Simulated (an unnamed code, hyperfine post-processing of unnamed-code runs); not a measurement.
# A contact shift by hand: 7Li in LiMnSbO4

A spin-polarised calculation (DFT, PBEsol+U, plane-wave PAW, default files (PAW set soft_2), collinear spin, scalar-relativistic; the unnamed code) with all Mn moments parallel (S = 2.5 each) puts a spin density ρ↑ − ρ↓ of 0.007837 e/Å³, counted along the moments, at one Li nucleus (6 Mn through links of 119 to 124° (6)). Take g = 2, spin-only moments and Θ = 0 K (a pure Curie law); γ/2π of 7Li is 16.5483 MHz/T.

**Task.** Find the contact field, the hyperfine constant and the contact shift at 320 K and 290 K, supposing that the crystal is a paramagnet with these local moments at both.

1. A spin density ρ_s carries a moment density μB ρ_s, and the contact field is B_c = (2μ₀/3) μB ρ_s. For 1 e/Å³ that is 7.769 T, so B_c = 0.06089 T.

2. With H = A S·I summed over the ions, A = γB_c/(2πS) = 16.5483 × 0.06089 / 2.5 = 0.403 MHz.

3. In a field B0 the paramagnet reaches only a fraction of saturation, M/M_sat = g μB (S + 1) B0 / [3 k_B (T − Θ)]. At 320 K this is 4.8979e-03 per tesla, or 2.30 % at 4.7 T.

4. The shift is that fraction of B_c over B0, so B0 drops out: δ = 0.06089 × 4.8979e-03 × 10⁶ = 298 ppm at 320 K.

5. At 290 K it scales by (320 − Θ)/(290 − Θ) = 1.103, to 329 ppm.

6. The sign says that the spin at the nucleus is parallel to the Mn moments, as where half-filled orbitals delocalise onto the site. Over this level and the 2 others of the session's ladder with the same moment and an open gap (any hybrids aside), the field runs from 0.0453 to 0.0649 T. Spin flips in this cell gave a rough Θ of -50 K, not relied on, which would scale the first shift by 0.86. Orbital and pseudocontact parts are not included.

Wall times in the study that this comes from, which may hold more runs than are used here (unnamed code, LiMnSbO4, 14 atoms), all on 4 threads of Arm Neoverse V2, shared host:

| run | level | k-mesh | cutoff | runs | wall time |
| --- | --- | --- | --- | --- | --- |
| relaxation of atoms and fields at the nuclei | PBEsol+U, spin-polarised | 5×5×5 | 420 eV | 1 | 38 s |
| SCF and fields at the nuclei | PBEsol+U, spin-polarised | 5×5×5 | 420 eV | 3 | 16 to 25 s each |
| SCF and fields at the nuclei | r2SCAN+U, spin-polarised | 5×5×5 | 500 eV | 1 | 35 s |
| SCF and fields at the nuclei (altered settings) | PBEsol+U+D4, spin-polarised | 3×3×3 | 420 eV | 1 | 22 s |
| SCF and fields at the nuclei (altered settings) | PBEsol+U, spin-polarised | 5×5×5 | 420 eV | 1 | 15 s |

[Hosts, paths, dates, database ids (printed as entryN), source tags and the programs' standing remarks are cut or masked in the printed files.]
